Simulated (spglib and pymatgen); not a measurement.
## Sr2HfO4: a form to analyse

An unreduced description of a crystal follows.

```
Sr2HfO4
1.0
    5.89547    -0.06252    -3.76441
    0.52078     5.69896     0.72096
   -9.65510    -3.13953     8.71853
Hf O Sr
1 4 2
Cartesian
  0.32845   0.21360   1.22304
 -4.23871   1.49331   5.94279
 -6.71267   0.16069   6.72745
 -4.49910  -1.35617   5.58231
  1.47410   0.32903  -0.51696
  1.61986   3.16696   0.01763
 -6.33764   3.02172   6.91383
```

Q: What is the symmetry of this crystal? Give space group, standard cell and sites.

A: Tetragonal, point group 4/mmm, Pearson symbol tI14; the primitive cell holds 7 atoms. Sites, in one of the equivalent choices of origin:

Space group I4/mmm (No. 139); a = b = 4.0785 Å, c = 12.7458 Å, α = β = γ = 90.00°

```csv
atom,site,symmetry,x,y,z
Sr,4e,4mm,0.0000,0.0000,0.3527
Hf,2a,4/mmm,0.0000,0.0000,0.0000
O,4c,mmm.,0.0000,0.5000,0.0000
O,4e,4mm,0.0000,0.0000,0.1637
```

The structure is the DFT-relaxed one (GGA, GGA+U or r2SCAN) of Materials Project entry mp-768305. Analysis: spglib and pymatgen, 0.01 Å.
